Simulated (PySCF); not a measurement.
Gas-phase reaction: GeF2 + 2 Cl2 ⇌ GeCl2 + 2 ClF

Method: PySCF energies (xtb for GFN2) plus ideal-gas RRHO corrections (1 bar). † marks an energy on the PBE0/def2-TZVP geometry and frequencies; other levels use their own. CCSD(T) freezes the core. 6-31G* has spherical d functions here. All species are closed-shell singlets. B3LYP is the form with VWN-RPA correlation. Ge: all electrons, no relativistic terms. CCSD(T) isn't extrapolated to the basis-set limit; its ΔH°(298 K) is 235.8 kJ in def2-SVP and 245.5 kJ in def2-TZVPP. The harmonic model lacks anharmonicity and excited electronic states, which grow with temperature; levels with a mode under 35 cm⁻¹ are left out.

ΔH° and ΔS° at 298 K: B3LYP/6-31G* 216 kJ, 14 J/K; B3LYP/def2-TZVP† 242 kJ, 14 J/K; CCSD(T)/def2-TZVPP† 245 kJ, 14 J/K; GFN2-xTB 245 kJ, 9 J/K; HF/6-31G* 219 kJ, 15 J/K; HF/def2-TZVP† 254 kJ, 14 J/K.

Q: With the heat capacities included, give log10 K (1 bar) at 600, 800, 1000, 1400, 1600 K from B3LYP/6-31G*, B3LYP/def2-TZVP†, CCSD(T)/def2-TZVPP†, GFN2-xTB, HF/6-31G*, HF/def2-TZVP†.

A: 
```tsv
T (K)	B3LYP/6-31G*	B3LYP/def2-TZVP†	CCSD(T)/def2-TZVPP†	GFN2-xTB	HF/6-31G*	HF/def2-TZVP†
600	-18.1	-20.3	-20.6	-20.8	-18.3	-21.4
800	-13.4	-15.0	-15.3	-15.5	-13.5	-15.9
1000	-10.5	-11.9	-12.1	-12.3	-10.7	-12.5
1400	-7.3	-8.3	-8.4	-8.7	-7.4	-8.7
1600	-6.3	-7.1	-7.3	-7.5	-6.4	-7.5
```
